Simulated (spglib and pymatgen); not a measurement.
Space group Pnma (No. 62); a = 8.385 Å, b = 6.617 Å, c = 4.852 Å, α = β = γ = 90.00°

| atom | site | symmetry | x | y | z |
|---|---|---|---|---|---|
| Cu | 4a | -1 | 0.0000 | 0.0000 | 0.0000 |
| S | 4c | .m. | 0.3173 | 0.2500 | 0.0490 |
| O | 8d | 1 | 0.3693 | 0.0647 | 0.1884 |
| O | 4c | .m. | 0.1321 | 0.7500 | 0.2633 |
| O | 4c | .m. | 0.1358 | 0.2500 | 0.0678 |

**Question.** List the spots of the zero-order Laue zone for the beam along [101].

**Answer.** one of each Friedel pair, out to 0.65 1/Å (kinematic intensities, thin crystal, no double diffraction; above 0.5 % of the strongest):

```tsv
hkl	g (1/Å)	d (Å)	I (%)
1 0 -1	0.238	4.199	20
1 1 -1	0.282	3.546	62
1 -1 -1	0.282	3.546	62
020	0.302	3.308	1.6
1 2 -1	0.385	2.599	27
1 -2 -1	0.385	2.599	27
2 0 -2	0.476	2.100	7.5
2 1 -2	0.500	2.001	4.2
2 -1 -2	0.500	2.001	4.2
1 3 -1	0.512	1.953	13
1 -3 -1	0.512	1.953	13
2 2 -2	0.564	1.773	36
2 -2 -2	0.564	1.773	36
040	0.605	1.654	100
1 4 -1	0.650	1.539	12
1 -4 -1	0.650	1.539	12
```

Structure: Materials Project mp-20525, relaxed with DFT. Worked out with spglib and pymatgen to 0.01 Å.
